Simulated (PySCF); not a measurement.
CH8OSi2, SMILES O[SiH2]C[SiH3].

Geometry optimised at r2SCAN-D4/def2-SVP. The values are those of a single conformer.

Level of theory: PBE/def2-TZVP run with PySCF.

Question: Estimate the frontier levels, gap, dipole moment and polarisability. (The exact figures need the calculation; the answer reports its results.)

Answer: 
```
Item                                                                                                            Value
---------------------------------------------------------------------------------------------  ----------------------
highest occupied level                                                                                       -6.98 eV
lowest empty level                                                                                           -0.76 eV
orbital gap                                                                                                   6.23 eV
dipole moment                                                                                                  1.79 D
quadrupole, principal values (traceless, Buckingham form, about the centre of nuclear charge)  -7.66, -0.03, 7.69 D·Å
mean static polarisability                                                                      71.1 bohr³ (10.54 Å³)
polarisability, principal values                                                               63.4, 65.7, 84.3 bohr³
```
